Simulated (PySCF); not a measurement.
Gas-phase reaction: 3 Si₂H₆ = 2 c-Si₃H₆ + 3 H₂

Computed with PySCF and rigid-rotor harmonic-oscillator thermochemistry at 1 bar. † marks an energy on the PBE0/def2-TZVP geometry and frequencies; other levels use their own. CCSD(T) freezes the core. 6-31G* has spherical d functions here. All species are closed-shell singlets. B3LYP is the form with VWN-RPA correlation. c-Si₃H₆: computed as isolated molecules; such fragments, hydroxides, amides, oligomers or adducts are transient or little studied in the gas. CCSD(T) isn't extrapolated to the basis-set limit; its ΔH°(298 K) is 334.1 kJ in def2-SVP and 312.1 kJ in def2-TZVPP. The harmonic model lacks anharmonicity and excited electronic states, which grow with temperature; levels with a mode under 35 cm⁻¹ are left out. Internal rotation in Si₂H₆ is treated as a harmonic vibration of one conformer, which makes the entropy rough.

ΔH° and ΔS° at 298 K: B3LYP/6-31G* 322 kJ, 180 J/K; CCSD(T)/def2-SVP† 334 kJ, 184 J/K; HF/6-31G* 414 kJ, 172 J/K.

Question: With the heat capacities included, give log10 K (1 bar) at 500, 800, 1200, 1600, 1800 K from B3LYP/6-31G*, CCSD(T)/def2-SVP†, HF/6-31G*.

Answer: 
| T (K) | B3LYP/6-31G* | CCSD(T)/def2-SVP† | HF/6-31G* |
|---|---|---|---|
| 500 | -23.9 | -25.0 | -34.0 |
| 800 | -10.8 | -11.4 | -17.2 |
| 1200 | -3.5 | -3.8 | -7.8 |
| 1600 | 0.2 | -0.1 | -3.2 |
| 1800 | 1.3 | 1.2 | -1.6 |
